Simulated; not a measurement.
The volume per atom in a series of structures.

Cell A: LiF (wurtzite, P6₃mc), 4 atoms in the cell; this is a cell whose start was taken from, or built on, an entry of a structure database, and that this text hasn't matched to a measured one, k-point mesh 12×12×8 on the run's own vectors.
```
CELL_PARAMETERS angstrom
      3.12466     0.00000     0.00000
     -1.56233     2.70604     0.00000
      0.00000     0.00000     4.90352
ATOMIC_POSITIONS crystal
  Li 0.33333 0.66667 0.38091
  Li 0.66667 0.33333 0.88091
  F  0.33333 0.66667 0.99408
  F  0.66667 0.33333 0.49408
```

Cell B: LiF (P6₃/mmc), 4 atoms in the cell; this is a structure built by hand that this text hasn't matched to a measured one, k-point mesh 12×12×8 on the run's own vectors.
```xyz
4
Lattice="3.3292 0.0000 0.0000 -1.6646 2.8832 0.0000 0.0000 0.0000 4.0960" Properties=species:S:1:pos:R:3 pbc="T T T"
Li     0.0000     1.9221     1.0240
F      0.0000     1.9221     3.0720
Li     1.6646     0.9611     3.0720
F      1.6646     0.9611     1.0240
```

Cell C: LiF (rock salt, Fm-3m), 2 atoms in the cell, k-point mesh 14×14×14 on the run's own vectors.
```yaml
crystal:
  lattice:
    - [0.00000, 2.03409, 2.03409]
    - [2.03409, 0.00000, 2.03409]
    - [2.03409, 2.03409, 0.00000]
  atoms:
    - { symbol: Li, position: [0.00000, 0.00000, 0.00000] }
    - { symbol: F, position: [0.50000, 0.50000, 0.50000] }
```

Plane-wave PAW calculations with the program, its default PAW set. Each column's cells are at rest at that level. No structure search was made; lower ones may exist. The meshes named are those of the closing points.

Values (Å³):

| system | PBE | r2SCAN (own geometry) |
|---|---|---|
| A | 10.37 | 9.83 |
| B | 9.83 | 9.32 |
| C | 8.42 | 7.94 |

With PBE the value is lowest for C and highest for A. With r2SCAN (own geometry) the value is lowest for C and highest for A.
